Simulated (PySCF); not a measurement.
Gas-phase reaction: SiF4 + Cl = SiF3 + ClF

Computed with PySCF (xtb for GFN2) and rigid-rotor harmonic-oscillator thermochemistry at 1 bar. The comparison is the NASA 1993 polynomial table, which mixes measured and estimated data. After a fit of one offset per element over all species, the range-separated, M06-2X, PBE0/def2-QZVP and CCSD(T)/def2-TZVPP enthalpies, where run, lie to one side of the table for SiF3 (+99 kJ/mol): a fault of the table's entry, another state or a shared error of the levels is possible; this was not checked at source. † marks an energy on the PBE0/def2-TZVP geometry and frequencies; other levels use their own. 6-31G* has spherical d functions here. Open shells (unrestricted): Cl (multiplicity 2), SiF3 (multiplicity 2); the rest are closed-shell singlets. GFN2 has no spin-polarisation term. Spin-orbit splitting is ignored; it lowers the true energy and changes the entropy of Cl. For this reaction the table lies outside the span of B3LYP, CCSD(T), M06-2X, MP2, PBE0, r2SCAN, ωB97M-V, ωB97X-V in their largest bases here; which side is off was not settled. The table's entry may be an old estimate for SiF3, ClF (not checked at source).

```
level               ΔH°(298 K), kJ
------------------  --------------
table                        358.0
GFN2-xTB                (withheld)
HF/6-31G*               (withheld)
HF/def2-TZVP†                498.8
M06-2X/def2-TZVP†       (withheld)
PBE/def2-SVP                 373.5
PBE0/def2-QZVP†              405.5
PBE0/def2-SVP†               412.0
ωB97M-V/def2-TZVP†      (withheld)
```

Task: Some entries are withheld; supply them.

Result: 
- GFN2-xTB, ΔH°(298 K), kJ: 342.8
- HF/6-31G*, ΔH°(298 K), kJ: 511.0
- M06-2X/def2-TZVP†, ΔH°(298 K), kJ: 427.8
- ωB97M-V/def2-TZVP†, ΔH°(298 K), kJ: 425.3
